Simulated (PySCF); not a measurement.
Gas-phase reaction: Si2O(OH)6 + H2O ⇌ 2 Si(OH)4

Computed with PySCF and rigid-rotor harmonic-oscillator thermochemistry at 1 bar. † marks an energy on the PBE0/def2-TZVP geometry and frequencies; other levels use their own. MP2 freezes the core. 6-31G* has spherical d functions here. All species are closed-shell singlets. No R ln 2 is added for the mirror-image form of Si2O(OH)6. Si2O(OH)6: computed as isolated molecules; such fragments, hydroxides, amides, oligomers or adducts are transient or little studied in the gas. MP2 isn't extrapolated to the basis-set limit; its ΔH°(298 K) is 31.8 kJ in def2-SVP and 24.7 kJ in def2-TZVPP. The harmonic model lacks anharmonicity and excited electronic states, which grow with temperature; levels with a mode under 35 cm⁻¹ are left out. Internal rotation in Si2O(OH)6, Si(OH)4 is treated as a harmonic vibration of one conformer, which makes the entropy rough.

ΔH° and ΔS° at 298 K: HF/6-31G* 22 kJ, 14 J/K; HF/def2-TZVP† 13 kJ, 18 J/K; MP2/def2-TZVPP† 25 kJ, 18 J/K; PBE/def2-SVP 23 kJ, 32 J/K; PBE0/def2-TZVP 16 kJ, 18 J/K.

Problem. With the heat capacities included, give log10 K (1 bar) at 600, 1200, 1800, 2000, 2500 K from HF/6-31G*, HF/def2-TZVP†, MP2/def2-TZVPP†, PBE/def2-SVP, PBE0/def2-TZVP.

Solution. 
| T (K) | HF/6-31G* | HF/def2-TZVP† | MP2/def2-TZVPP† | PBE/def2-SVP | PBE0/def2-TZVP |
|---|---|---|---|---|---|
| 600 | -1.3 | -0.2 | -1.2 | -0.3 | -0.4 |
| 1200 | -0.3 | 0.4 | -0.1 | 0.8 | 0.3 |
| 1800 | 0.0 | 0.6 | 0.3 | 1.1 | 0.5 |
| 2000 | 0.1 | 0.6 | 0.3 | 1.2 | 0.6 |
| 2500 | 0.2 | 0.7 | 0.5 | 1.4 | 0.7 |
